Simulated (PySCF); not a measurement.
Gas-phase reaction: TiCl₃OH + HOCl = TiO₂ + H₂ + 4 Cl

Method: PySCF energies plus ideal-gas RRHO corrections (1 bar). † marks an energy on the PBE0/def2-TZVP geometry and frequencies; other levels use their own. 6-31G* has spherical d functions here. Open shells (unrestricted): Cl (multiplicity 2, electronic degeneracy 6); the rest are closed-shell singlets. Spin-orbit splitting is ignored; it lowers the true energy and changes the entropy of Cl. B3LYP is the form with VWN-RPA correlation. TiCl₃OH: computed as isolated molecules; such fragments, hydroxides, amides, oligomers or adducts are transient or little studied in the gas. The harmonic model lacks anharmonicity and excited electronic states, which grow with temperature; levels with a mode under 35 cm⁻¹ are left out. Soft modes under 120 cm⁻¹ make the harmonic entropy rough for TiCl₃OH. Warning, point group unlike the PBE0 one: TiCl₃OH (HF/6-31G*).

ΔH° and ΔS° at 298 K: B3LYP/6-31G* 1069 kJ, 441 J/K; BLYP/def2-TZVP† 1096 kJ, 440 J/K; HF/6-31G* 854 kJ, 436 J/K; PBE/def2-SVP 1184 kJ, 442 J/K; PBE/def2-TZVP† 1186 kJ, 440 J/K.

With the heat capacities included, give log10 K (1 bar) at 500, 800, 1200, 1800, 2500 K from B3LYP/6-31G*, BLYP/def2-TZVP†, HF/6-31G*, PBE/def2-SVP, PBE/def2-TZVP†.


| T (K) | B3LYP/6-31G* | BLYP/def2-TZVP† | HF/6-31G* | PBE/def2-SVP | PBE/def2-TZVP† |
|---|---|---|---|---|---|
| 500 | -88.6 | -91.5 | -66.4 | -100.5 | -100.8 |
| 800 | -46.7 | -48.5 | -32.9 | -54.1 | -54.3 |
| 1200 | -23.4 | -24.6 | -14.3 | -28.3 | -28.5 |
| 1800 | -7.9 | -8.7 | -1.9 | -11.2 | -11.3 |
| 2500 | 0.7 | 0.1 | 5.0 | -1.6 | -1.8 |
